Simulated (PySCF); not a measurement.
Gas-phase reaction: 3 Cl2 + 3 Ge2H6 → 2 GeHCl3 + 4 GeH4

Computed with PySCF and rigid-rotor harmonic-oscillator thermochemistry at 1 bar. † marks an energy on the PBE0/def2-TZVP geometry and frequencies; other levels use their own. MP2 and CCSD(T) freeze the core. 6-31G* has spherical d functions here. All species are closed-shell singlets. B3LYP is the form with VWN-RPA correlation. Ge: all electrons, no relativistic terms. MP2 isn't extrapolated to the basis-set limit; its ΔH°(298 K) is -962.1 kJ in def2-SVP and -909.4 kJ in def2-TZVPP. CCSD(T) isn't extrapolated to the basis-set limit; its ΔH°(298 K) is -909.2 kJ in def2-SVP and -860.4 kJ in def2-TZVPP. The harmonic model lacks anharmonicity and excited electronic states, which grow with temperature; levels with a mode under 35 cm⁻¹ are left out. Internal rotation in Ge2H6 is treated as a harmonic vibration of one conformer, which makes the entropy rough.

```csv
level,"ΔE electronic, kJ","ΔH°(298 K), kJ","ΔS°(298 K), J/K","ΔG°(1000 K), kJ"
B3LYP/6-31G*,-848,-846,-42,-796
B3LYP/def2-TZVP†,-821,-818,-40,-771
CCSD(T)/def2-TZVPP†,-863,-860,-40,-813
HF/def2-TZVP†,-950,-948,-40,-900
MP2/def2-TZVPP†,-912,-909,-40,-862
PBE/def2-TZVP†,-784,-782,-40,-734
PBE0/def2-QZVP†,-820,-818,-40,-770
PBE0/def2-SVP†,-888,-886,-40,-838
r2SCAN/def2-TZVP†,-860,-857,-40,-809
ωB97M-V/def2-TZVP†,-854,-851,-40,-803
ωB97X-V/def2-TZVP†,-862,-860,-40,-812
```
ΔH° is lowest at HF/def2-TZVP† and highest at PBE/def2-TZVP†. No reference value is set beside these.
